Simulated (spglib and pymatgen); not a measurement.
Ba$_{2}$GdCl$_{7}$: one structure

Space group P2₁/c (No. 14); a = 6.8940 Å, b = 15.6714 Å, c = 10.6330 Å, α = 90.00°, β = 90.66°, γ = 90.00°

| atom | site | symmetry | x | y | z |
|---|---|---|---|---|---|
| Ba | 4e | 1 | 0.2657 | 0.0607 | 0.1759 |
| Ba | 4e | 1 | 0.2659 | 0.7206 | 0.0495 |
| Gd | 4e | 1 | 0.2178 | 0.3725 | 0.2176 |
| Cl | 4e | 1 | 0.2903 | 0.1411 | 0.4683 |
| Cl | 4e | 1 | 0.8682 | 0.4293 | 0.1232 |
| Cl | 4e | 1 | 0.7004 | 0.0409 | 0.2900 |
| Cl | 4e | 1 | 0.0019 | 0.8961 | 0.0703 |
| Cl | 4e | 1 | 0.4900 | 0.2416 | 0.1971 |
| Cl | 4e | 1 | 0.0017 | 0.7261 | 0.2954 |
| Cl | 4e | 1 | 0.4882 | 0.3952 | 0.4158 |

Primitive lattice vectors (Å):
```
 6.8940   0.0000   0.0000
 0.0000  15.6714   0.0000
-0.1229   0.0000  10.6323
```

Give the reciprocal lattice vectors (with 2π) and the volume of the Brillouin zone.

rows in 1/Å:
```
0.9114  0.0000  0.0105
0.0000  0.4009  0.0000
0.0000  0.0000  0.5910
```

Zone volume 0.2159 Å⁻³.

How many irreducible k-points remain of a Γ-centred 4×2×2 mesh, with time reversal?

12 of 16.

Structure: Materials Project mp-29084, relaxed with DFT. (spglib and pymatgen; tolerance 0.01 Å.)
